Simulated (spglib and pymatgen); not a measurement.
The cell below is in an arbitrary setting: basis, origin, orientation and order of atoms are not standard.

```yaml
crystal:
  lattice:
    - [0.00000, 0.00000, -5.88660]
    - [-13.17545, 0.00000, 0.00000]
    - [0.00000, 5.92699, -5.88660]
  atoms:
    - { symbol: Cl, position: [0.08780, 0.03226, 0.74845] }
    - { symbol: Cl, position: [0.70020, 0.53226, 0.63605] }
    - { symbol: O, position: [0.89340, 0.53226, 0.89085] }
    - { symbol: O, position: [0.60010, 0.78196, 0.93515] }
    - { symbol: O, position: [0.58590, 0.28196, 0.44935] }
    - { symbol: O, position: [0.79060, 0.03226, 0.49365] }
    - { symbol: O, position: [0.45430, 0.43716, 0.25935] }
    - { symbol: O, position: [0.08850, 0.12736, 0.12515] }
    - { symbol: O, position: [0.45430, 0.62736, 0.25935] }
    - { symbol: O, position: [0.60010, 0.28256, 0.93515] }
    - { symbol: O, position: [0.58590, 0.78256, 0.44935] }
    - { symbol: O, position: [0.89390, 0.53226, 0.19195] }
    - { symbol: O, position: [0.09480, 0.76366, 0.93435] }
    - { symbol: O, position: [0.39330, 0.03226, 0.19255] }
    - { symbol: O, position: [0.09480, 0.30086, 0.93435] }
    - { symbol: O, position: [0.08850, 0.93716, 0.12515] }
    - { symbol: O, position: [0.07900, 0.26366, 0.45015] }
    - { symbol: O, position: [0.07900, 0.80086, 0.45015] }
    - { symbol: P, position: [0.09060, 0.03226, 0.23275] }
    - { symbol: P, position: [0.67160, 0.53226, 0.15175] }
    - { symbol: Pr, position: [0.09190, 0.69396, 0.67485] }
    - { symbol: Pr, position: [0.09010, 0.36426, 0.20585] }
    - { symbol: Pr, position: [0.09010, 0.70026, 0.20585] }
    - { symbol: Pr, position: [0.09190, 0.37056, 0.67485] }
    - { symbol: Pr, position: [0.61730, 0.86426, 0.17865] }
    - { symbol: Pr, position: [0.61730, 0.20026, 0.17865] }
    - { symbol: Pr, position: [0.55710, 0.87056, 0.70965] }
    - { symbol: Pr, position: [0.55710, 0.19396, 0.70965] }
```

Task: Find the space group, the conventional cell and the occupied Wyckoff positions.

Result: Orthorhombic, point group mm2, Pearson symbol oP28; the primitive cell holds 28 atoms. Sites, in one of the equivalent choices of origin:

Space group Pmn2₁ (No. 31); a = 13.175 Å, b = 5.927 Å, c = 5.887 Å, α = β = γ = 90.00°

| atom | site | symmetry | x | y | z |
|---|---|---|---|---|---|
| Pr | 4b | 1 | 0.1617 | 0.0174 | 0.0625 |
| Pr | 4b | 1 | 0.3320 | 0.5136 | 0.0333 |
| P | 2a | m.. | 0.0000 | 0.5405 | 0.0059 |
| Cl | 2a | m.. | 0.0000 | 0.0562 | 0.4930 |
| O | 4b | 1 | 0.2503 | 0.2429 | 0.7940 |
| O | 4b | 1 | 0.2686 | 0.2421 | 0.3001 |
| O | 2a | m.. | 0.0000 | 0.8014 | 0.0450 |
| O | 4b | 1 | 0.0951 | 0.4329 | 0.1156 |
| O | 2a | m.. | 0.5000 | 0.4997 | 0.2434 |

Coordinates from mp-1194001 of the Materials Project (computed, not measured). Analysis: spglib and pymatgen, 0.01 Å.
